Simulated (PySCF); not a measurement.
Gas-phase reaction: InI + H2 ⇌ InH + HI

Energies from PySCF, thermal terms from the rigid-rotor harmonic-oscillator model, ideal gas at 1 bar. † marks an energy on the PBE0/def2-TZVP geometry and frequencies; other levels use their own. MP2 and CCSD(T) freeze the core. All species are closed-shell singlets. I, In: scalar-relativistic def2 core potential, no spin-orbit coupling. InH: computed as isolated molecules; such fragments, hydroxides, amides, oligomers or adducts are transient or little studied in the gas. MP2 isn't extrapolated to the basis-set limit; its ΔH°(298 K) is 210.4 kJ in def2-SVP and 220.5 kJ in def2-TZVPP. CCSD(T) isn't extrapolated to the basis-set limit; its ΔH°(298 K) is 194.7 kJ in def2-SVP and 198.4 kJ in def2-TZVPP. The harmonic model lacks anharmonicity and excited electronic states, which grow with temperature; levels with a mode under 35 cm⁻¹ are left out.

ΔH° and ΔS° at 298 K: CCSD(T)/def2-TZVPP† 198 kJ, 16 J/K; MP2/def2-SVP† 210 kJ, 16 J/K; MP2/def2-TZVPP† 221 kJ, 16 J/K; PBE0/def2-SVP† 203 kJ, 16 J/K; PBE0/def2-TZVP 207 kJ, 16 J/K; ωB97X-V/def2-TZVP† 201 kJ, 16 J/K.

### Question
With the heat capacities included, give log10 K (1 bar) at 500, 600, 1200, 1600, 2000 K from CCSD(T)/def2-TZVPP†, MP2/def2-SVP†, MP2/def2-TZVPP†, PBE0/def2-SVP†, PBE0/def2-TZVP, ωB97X-V/def2-TZVP†.

### Answer
| T (K) | CCSD(T)/def2-TZVPP† | MP2/def2-SVP† | MP2/def2-TZVPP† | PBE0/def2-SVP† | PBE0/def2-TZVP | ωB97X-V/def2-TZVP† |
|---|---|---|---|---|---|---|
| 500 | -19.9 | -21.2 | -22.2 | -20.4 | -20.8 | -20.2 |
| 600 | -16.5 | -17.5 | -18.4 | -16.9 | -17.2 | -16.7 |
| 1200 | -8.0 | -8.5 | -8.9 | -8.1 | -8.3 | -8.1 |
| 1600 | -5.8 | -6.2 | -6.5 | -6.0 | -6.1 | -5.9 |
| 2000 | -4.5 | -4.8 | -5.1 | -4.6 | -4.7 | -4.6 |
